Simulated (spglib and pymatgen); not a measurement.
KAs: a form to analyse

This cell was written in a non-standard basis with a shifted origin.

```xyz
16
Lattice="1.8952 -5.9497 -1.6078 3.0034 8.5336 -2.1796 9.0789 -6.1376 7.5555" Properties=species:S:1:pos:R:3 pbc="T T T"
As     3.8181     3.7240    -2.4990
As     5.6851     0.3409    -0.7081
As     6.4691    -4.9426     2.6445
As     4.9245     5.5505    -1.1811
As     3.5860     1.6309    -1.1838
As     7.8431    -2.8793     2.7857
As     9.7243    -7.5935     3.3620
As     7.4479    -6.8236     3.9864
K     10.9232    -1.7496     2.0966
K      5.3028     3.2243     1.1325
K      3.3280    -1.7461    -1.7816
K      4.6529    -2.0363     2.6461
K      4.0539    -5.4918     0.0058
K      9.6500    -4.5649     4.9642
K     11.3794     0.6675     4.8277
K      7.3916     0.5162     2.4785
```

Problem. Find the space group, the conventional cell and the occupied Wyckoff positions.

Solution. Orthorhombic, point group 222, Pearson symbol oP16; the primitive cell holds 16 atoms. Sites, in one of the equivalent choices of origin:

Space group P2₁2₁2₁ (No. 19); a = 6.448 Å, b = 6.710 Å, c = 11.645 Å, α = β = γ = 90.00°

| atom | site | symmetry | x | y | z |
|---|---|---|---|---|---|
| K | 4a | 1 | 0.3323 | 0.1482 | 0.2876 |
| K | 4a | 1 | 0.9016 | 0.1068 | 0.0822 |
| As | 4a | 1 | 0.0930 | 0.0648 | 0.5328 |
| As | 4a | 1 | 0.1689 | 0.6791 | 0.1123 |

Structure: Materials Project mp-713, relaxed with DFT. (spglib and pymatgen; tolerance 0.01 Å.)
